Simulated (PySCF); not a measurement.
Gas-phase reaction: AlCl2 + 2 AlF3 ⇌ 2 AlClF2 + AlF2

Computed with PySCF (xtb for GFN2) and rigid-rotor harmonic-oscillator thermochemistry at 1 bar. Table values come from the NASA 1993 polynomials. After a fit of one offset per element over all species, the range-separated, M06-2X, PBE0/def2-QZVP and CCSD(T)/def2-TZVPP enthalpies, where run, lie to one side of the table for AlCl2 (+44 kJ/mol), AlF2 (+60 kJ/mol): a fault of the table's entry, another state or a shared error of the levels is possible; this was not checked at source. † marks an energy on the PBE0/def2-TZVP geometry and frequencies; other levels use their own. MP2 and CCSD(T) freeze the core. 6-31G* has spherical d functions here. Open shells (unrestricted): AlCl2 (multiplicity 2), AlF2 (multiplicity 2); the rest are closed-shell singlets. GFN2 has no spin-polarisation term. B3LYP is the form with VWN-RPA correlation. MP2 isn't extrapolated to the basis-set limit. CCSD(T) isn't extrapolated to the basis-set limit. The table's entry may be an old estimate for AlCl2, AlF3, AlClF2, AlF2 (not checked at source).

```tsv
level	ΔH°(298 K), kJ
table	6.1
B3LYP/6-31G*	0.1
B3LYP/def2-TZVP†	0.6
CCSD(T)/def2-SVP†	(withheld)
CCSD(T)/def2-TZVPP†	(withheld)
GFN2-xTB	-53.1
M06-2X/def2-TZVP†	(withheld)
MP2/def2-SVP†	(withheld)
MP2/def2-TZVPP†	2.3
PBE/def2-SVP	-1.0
```

### Question
Complete the blanks.

### Answer

- CCSD(T)/def2-SVP†, ΔH°(298 K), kJ: 3.9
- CCSD(T)/def2-TZVPP†, ΔH°(298 K), kJ: 3.5
- M06-2X/def2-TZVP†, ΔH°(298 K), kJ: 2.1
- MP2/def2-SVP†, ΔH°(298 K), kJ: 2.0
